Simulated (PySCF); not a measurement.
BHN, SMILES [B]=N (connectivity only; charge and spin as stated), charge +1, multiplicity 1.

Geometry: ωB97X-D3(BJ)/def2-TZVPD. The multiplicity is an assumed one; other spin states were not compared. The isomer is the one that the SMILES or the coordinates give; other isomers of the formula were not compared.

Two levels are set side by side: TDDFT-PBE/def2-TZVPD (PySCF) and EOM-CCSD/aug-cc-pVDZ (PySCF). Vertical, same geometry; the bases differ. Differences are taken from unrounded values.

```json
[
 {"quantity": "lowest singlet excitation (eV)", "EOM-CCSD": "0.42", "TDDFT-PBE": "0.49", "TDDFT-PBE minus EOM-CCSD": "0.07"},
 {"quantity": "lowest triplet excitation (TDA for PBE) (eV)", "EOM-CCSD": "-0.04", "TDDFT-PBE": "5.49", "TDDFT-PBE minus EOM-CCSD": "5.53"}
]
```

Rough cost on one machine, each run with all the roots and properties that it gave: EOM-CCSD against TDDFT-PBE about 2 times.
